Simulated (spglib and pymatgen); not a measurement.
```yaml
crystal:
  lattice:
    - [4.41538, 0.00000, 0.00000]
    - [-2.20769, 3.82383, 0.00000]
    - [0.00000, 0.00000, 13.07731]
  atoms:
    - { symbol: K, position: [0.33333, 0.66667, 0.99882] }
    - { symbol: K, position: [0.66667, 0.33333, 0.49882] }
    - { symbol: Sn, position: [0.00000, 0.00000, 0.29717] }
    - { symbol: Sn, position: [0.00000, 0.00000, 0.79717] }
    - { symbol: Sb, position: [0.33333, 0.66667, 0.68850] }
    - { symbol: Sb, position: [0.66667, 0.33333, 0.18850] }
```

Question: Convert this structure to an XYZ file.

Answer: 
```xyz
6
Lattice="4.4154 0.0000 0.0000 -2.2077 3.8238 0.0000 0.0000 0.0000 13.0773" Properties=species:S:1:pos:R:3 pbc="T T T"
K      0.0000     2.5492    13.0619
K      2.2077     1.2746     6.5232
Sn     0.0000     0.0000     3.8862
Sn     0.0000     0.0000    10.4248
Sb     0.0000     2.5492     9.0037
Sb     2.2077     1.2746     2.4651
```

Coordinates from mp-3486 of the Materials Project (computed, not measured). (spglib and pymatgen; tolerance 0.01 Å.)
